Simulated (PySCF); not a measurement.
Gas-phase reaction: Zn + 2 HF → ZnF2 + H2

Method: PySCF energies plus ideal-gas RRHO corrections (1 bar). † marks an energy on the PBE0/def2-TZVP geometry and frequencies; other levels use their own. MP2 and CCSD(T) freeze the core. 6-31G* has spherical d functions here. All species are closed-shell singlets. B3LYP is the form with VWN-RPA correlation. Zn: all electrons, no relativistic terms. MP2 isn't extrapolated to the basis-set limit. CCSD(T) isn't extrapolated to the basis-set limit.

| level | ΔH°(298 K), kJ |
|---|---|
| B3LYP/def2-TZVP† | -86 |
| CCSD(T)/def2-TZVPP† | ___ |
| HF/6-31G* | -193 |
| MP2/def2-SVP† | ___ |
| PBE0/def2-QZVP† | -97 |
| PBE0/def2-SVP† | ___ |

Fill in the missing entries.


- CCSD(T)/def2-TZVPP†, ΔH°(298 K), kJ: -83
- MP2/def2-SVP†, ΔH°(298 K), kJ: -124
- PBE0/def2-SVP†, ΔH°(298 K), kJ: -110
